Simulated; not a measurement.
# S on Rh(111): change of the work function, part 3 of 3

Wanted: Δφ(θ) for S/Rh(111), starting from the fcc site.

Plane-wave DFT, PBE, built-in PAW.

So far, work function, upper face (eV): step 2 (the clean slab) 5.17; step 3 (17 atoms, coverage 0.25 ML, cell 2x2) 5.22.

### Step 4. Adsorbate added, k-mesh 12×12×1, coverage 1 ML

System of this step: Rh4S (S/Rh(111)). The cell holds 5 atoms: 4 Rh and 1 S. Cell: a = 2.687 Å, b = 2.687 Å, c = 26.590 Å, α = 90.0°, β = 90.0°, γ = 60.0°. Vacuum lies along c.

Another coverage, to see how the dipoles act on each other as their distance changes.

The input, input.yaml:

```yaml
crystal:
  lattice:
    - [2.6870057685, 0.0, 0.0]
    - [1.3435028843, 2.3270152556, 0.0]
    - [0.0, 0.0, 26.5901879525]
  atoms:
    - { symbol: Rh, position: [0.0, 0.0, 0.3384707177] }
    - { symbol: Rh, position: [0.3333333333, 0.3333333333, 0.420979763] }
    - { symbol: Rh, position: [0.6666666667, 0.6666666667, 0.5033468765] }
    - { symbol: Rh, position: [0.0, 0.0, 0.5856976453] }
    - { symbol: S, position: [0.3333333333, 0.3333333333, 0.6615292823] }
kpoints:
  mp_grid: { grid: [12, 12, 1] }
hamiltonian:
  xc: pbe
scf:
  occupations: { method: fermi_dirac, width: 0.1 }
  convergence: { dr2_threshold: 1.0e-08 }
efield:
  axis: 3
  dipole_correction: true
  ramp_position: 0.97
  ramp_width: 0.06
relax:
  f_tol: 0.02
  max_steps: 60
  constraints: [{ sites: [0, 1] }]
output:
  write_potential: true
  write_density: true
  volumetric_format: npy
```

Command:

```bash
dft run input.yaml --threads 4 --pin off --max-ram 6144MiB --backend cpu --events-out ev --progress --plain --runs-dir out
```

Numbers of over 12 decimals in the logs are rounded to 6 here.

Log:

```text
[...]
Crystal: 5 atoms, lattice volume = 166.261 Å³
Basis set: ecut = 420 eV, 3299 PW (Γ), exchange–correlation on 36×36×360 points (8 copies of the dense FFT grid, shifted against one another)
Bands: 45, of which v1, the nominal top of the filled ones, is band 37 counted from 1 (36 counted from 0)
Symmetry: 6 space group operations
[...]
k-points: 19 of 144 (time reversal used)
[...]
SCF iter   1: F=—  HF=-26512.580005 eV  |F-HF|=—  |Δ(HF+E_count)|=         —  Δρ=3.22e-2  dr2=3.74e1  ethr=1.77e-3  p=0.045 e·Å  D=4.91e-2 V/Å  ΔV_dip=-1.30 eV  dr2_dipole=1.61e1  V_vac-E_F(+/−)=3.95/5.26 eV  ⟨swp⟩=9.7  Hψ=4362  notcnv=0  defer=2
[...]
SCF iter  10: F=-26512.270139 eV  HF=-26512.270138 eV  |F-HF|=1.32e-7  |Δ(HF+E_count)|=   3.32e-7  Δρ=1.85e-6  dr2=4.01e-9  ethr=1.35e-11  p=0.018 e·Å  D=2.00e-2 V/Å  ΔV_dip=-0.53 eV  dr2_dipole=4.11e-10  V_vac-E_F(+/−)=4.59/5.12 eV  ⟨swp⟩=9.2  Hψ=6903  notcnv=0
SCF 1 converged in 10 iterations: F = -26512.270139 eV  dr2 = 4.01e-9
[...]
relax step   1: F+E_penalty+E_count = -26512.27013853 eV  Δ(F+E_penalty+E_count) = +0.000e0 eV  max|allowed force component| = 1.473e0 eV/Å  Δτ_max = 0.0000 Å  (10 SCF iters, accepted)
[...]
SCF iter   9: F=-26512.377541 eV  HF=-26512.377541 eV  |F-HF|=3.38e-8  |Δ(HF+E_count)|=   1.71e-7  Δρ=1.35e-6  dr2=7.36e-9  ethr=1.35e-11  p=0.021 e·Å  D=2.24e-2 V/Å  ΔV_dip=-0.60 eV  dr2_dipole=5.18e-11  V_vac-E_F(+/−)=4.53/5.12 eV  ⟨swp⟩=10.1  Hψ=6392  notcnv=0
SCF 2 converged in 9 iterations: F = -26512.377541 eV  dr2 = 7.36e-9
[...]
relax step   2: F+E_penalty+E_count = -26512.37754141 eV  Δ(F+E_penalty+E_count) = -1.074e-1 eV  max|allowed force component| = 6.852e-1 eV/Å  Δτ_max = 0.1344 Å  (9 SCF iters, accepted)
SCF iter   1: F=—  HF=-26512.404554 eV  |F-HF|=—  |Δ(HF+E_count)|=         —  Δρ=8.69e-3  dr2=3.84e-1  ethr=1.19e-3  p=0.021 e·Å  D=2.24e-2 V/Å  ΔV_dip=-0.60 eV  dr2_dipole=1.25e-1  V_vac-E_F(+/−)=4.51/5.11 eV  ⟨swp⟩=6.3  Hψ=2870  notcnv=0  defer=5
[...]
SCF iter  10: F=-26512.391078 eV  HF=-26512.391078 eV  |F-HF|=2.58e-8  |Δ(HF+E_count)|=   7.42e-8  Δρ=1.17e-6  dr2=6.06e-9  ethr=1.35e-11  p=0.023 e·Å  D=2.48e-2 V/Å  ΔV_dip=-0.66 eV  dr2_dipole=1.13e-10  V_vac-E_F(+/−)=4.47/5.13 eV  ⟨swp⟩=9.8  Hψ=5954  notcnv=0
SCF 3 converged in 10 iterations: F = -26512.391078 eV  dr2 = 6.06e-9
[...]
relax step   3: F+E_penalty+E_count = -26512.39107766 eV  Δ(F+E_penalty+E_count) = -1.354e-2 eV  max|allowed force component| = 7.234e-1 eV/Å  Δτ_max = 0.1942 Å  (10 SCF iters, accepted)
SCF iter   1: F=—  HF=-26512.421895 eV  |F-HF|=—  |Δ(HF+E_count)|=         —  Δρ=3.81e-3  dr2=4.36e-2  ethr=9.90e-4  p=0.023 e·Å  D=2.48e-2 V/Å  ΔV_dip=-0.66 eV  dr2_dipole=1.16e-2  V_vac-E_F(+/−)=4.47/5.13 eV  ⟨swp⟩=4.9  Hψ=2169  notcnv=0  defer=5
[...]
SCF iter   9: F=-26512.418278 eV  HF=-26512.418278 eV  |F-HF|=1.89e-8  |Δ(HF+E_count)|=   3.63e-8  Δρ=8.70e-7  dr2=3.07e-9  ethr=1.35e-11  p=0.022 e·Å  D=2.38e-2 V/Å  ΔV_dip=-0.63 eV  dr2_dipole=3.34e-12  V_vac-E_F(+/−)=4.49/5.12 eV  ⟨swp⟩=9.9  Hψ=6028  notcnv=0
SCF 4 converged in 9 iterations: F = -26512.418278 eV  dr2 = 3.07e-9
relax step   4: F+E_penalty+E_count = -26512.41827815 eV  Δ(F+E_penalty+E_count) = -2.720e-2 eV  max|allowed force component| = 1.643e-2 eV/Å  Δτ_max = 0.0852 Å  (9 SCF iters, accepted)
[...]
SCF converged after 9 iterations
Free energy (F): -26512.418278 eV
[...]
Internal energy: -26512.200160 eV  (E = F + TS)
E sigma→0 (E₀):  -26512.309219 eV
Entropy (-TS):   -0.218118 eV (-43.624 meV/atom)
Fermi energy:    5.584484 eV
Dipole field:    D = 0.023798 V/Å  (p = 0.021866 e·Å, saw-weighted, corrected)
Work function:   Φ+ = 4.4860 eV   Φ− = 5.1188 eV
[...]
--- Forces (eV/Å), atoms counted from 1 ---
  atom   1  Rh    -0.00000000     0.00000000     0.08063563
  atom   2  Rh     0.00000000    -0.00000000    -0.08463379
  atom   3  Rh     0.00000000    -0.00000000     0.00298603
  atom   4  Rh     0.00000000    -0.00000000     0.01643334
  atom   5  S     -0.00000000     0.00000000    -0.01541160
  max |Σ_I F_I| component: 9.62e-6 eV/Å
--- Band table (eV; the first three rows and the last of 19) ---
  k-point 0: bands = [... 33 lower, 4.0929, 4.0929, 4.6400, 4.6400, 5.1953, 5.1953, 5.9359, 5.9359, ... 4 higher]
  k-point 1: bands = [... 33 lower, 3.9844, 4.0580, 4.5920, 4.6331, 4.9650, 5.2056, 5.8197, 5.9462, ... 4 higher]
  k-point 2: bands = [... 33 lower, 3.7538, 3.9730, 4.1881, 4.5571, 4.9330, 5.2006, 5.9679, 6.2416, ... 4 higher]
  k-point 18: bands = [... 33 lower, 4.2417, 4.5136, 5.3082, 5.6666, 5.7165, 5.8050, 7.2436, 12.1241, ... 4 higher]
--- Relaxed structure (4 steps of the walk, 4 accepted, 0 SCFs on fresh bases) ---
  F+E_penalty+E_count = -26512.41827815 eV   max|allowed force component| = 1.643e-2 eV/Å
  atoms:
[...]
- { symbol: Rh, position: [0.333333, 0.333333, 0.420980] }
    - { symbol: Rh, position: [0.666667, 0.666667, 0.503749] }
[...]
- { symbol: S, position: [0.333333, 0.333333, 0.658684] }
```

Elapsed: 18 s, on 4 threads of Arm Neoverse V1, shared host; peak memory 0.5 GiB; 69 s of CPU time.

The steps of the relaxation:

```csv
step,energy less that of the first step (eV),largest force component (eV/Å)
1,0.0000,1.4731
2,-0.1074,0.6852
3,-0.1209,0.7234
4,-0.1481,0.0164
```

Forces are held to the 6 operations that the run works with; a distortion that breaks them can't arise in this run.

The atoms that moved most (Å):

```csv
atom,dx,dy,dz,length
Rh4,0.000,0.000,0.131,0.131
S5,0.000,0.000,-0.076,0.076
Rh3,0.000,0.000,0.011,0.011
```

The relaxed structure:

```xyz
5
Lattice="2.6870 0.0000 0.0000 1.3435 2.3270 0.0000 0.0000 0.0000 26.5902" Properties=species:S:1:pos:R:3
Rh    0.0000    0.0000    9.0000
Rh    1.3435    0.7757   11.1939
Rh    2.6870    1.5513   13.3948
Rh    0.0000    0.0000   15.7047
S     1.3435    0.7757   17.5145
```

This step gave:

```yaml
energy_at_zero_smearing: -26512.3092 eV
work_function_upper_face: 4.486 eV
work_function_lower_face: 5.119 eV
dipole_along_the_normal: 0.02187 e·Å
step_between_the_vacuum_levels: -0.6328 eV
```

Running mean over 2.194 Å of the planar mean; the ramp of the sawtooth is left out. Electron's electrostatic potential energy less the Fermi level against z:

z (Å), electron's electrostatic potential energy less the Fermi level (eV) and a bar from the least value:
```
        4        5.1 ##############################
        5        5.1 ##############################
        6        5.0 ##############################
        7        4.1 ############################
        8       -5.6 ##############
        9      -12.7 ###
       10      -13.1 ###
       11      -13.2 ###
       12      -13.1 ###
       13      -13.1 ###
       14      -12.3 ####
       15      -12.4 ####
       16      -15.0 
       17      -11.7 #####
       18       -5.8 ##############
       19        1.7 #########################
       20        4.4 #############################
       21        4.5 #############################
       22        4.5 #############################
       23        4.5 #############################
```

The relaxation took 4 steps and lowered the energy by 0.15 eV; the largest force on the free atoms ends at 0.016 eV/Å.

The covered face has 4.49 eV, -0.68 eV against the clean one; the bare back face has moved by -0.05 eV, a measure of how thin the slab is.

### Step 5. Work function against coverage

This step: plane-wave DFT, PBE, built-in PAW; work function against coverage.

The runs are now put side by side.

Numbers from this step:

* work function of the clean face: 5.167 eV
* largest change of the work function: -0.6814 eV

Work function of the covered face against coverage:

```csv
coverage (adsorbates/nm²),work function of the covered face (eV)
0.00,5.17
4.00,5.22
15.99,4.49
```

The dipole per adsorbate comes from the change of the cell's dipole. Coverage, by row:

```csv
coverage (1/nm²),coverage (ML),work function (eV),change (eV),"dipole per adsorbate, positive end outwards (debye)",mean height of the added atoms over the highest substrate atom (Å)
3.998,0.25,5.219,0.05136,-0.036,1.629
15.99,1,4.486,-0.6814,0.105,1.81
```

### Step 6. What came out

```yaml
work_function_of_the_clean_face: 5.17 eV
work_function_at_0p25_ml: 5.22 eV
work_function_at_1_ml: 4.49 eV
dipole_per_adsorbate_at_0p25_ml_positive_end_outwards: -0.04 D
```

At the lowest coverage S changes the work function of Rh(111) by under 0.15 eV, within the error of so thin a slab; the largest change, -0.68 eV, comes at higher coverage. At the highest coverage the adsorbates are pressed to about 2.7 Å, closer than unbonded atoms of this kind usually come, so a real layer may not reach it. The slab has 4 layers, at the tabulated experimental lattice constant, one starting site was run, and quantum-size effects of a slab this thin can reach one or two tenths of an eV.

[Logs are printed without paths, hosts, clocks, repeated set-up lines and the standing remarks that a program may print on its own settings, such as how far it seeks lower states.]

[Hosts, paths, dates, database ids (printed as entryN), source tags and the programs' standing remarks are cut or masked in the printed files.]

[Maps of the electrostatic potential energy from the program leave out the sawtooth potential of an applied field or a dipole correction, so their vacuum need not be flat; planar profiles and work functions include it.]
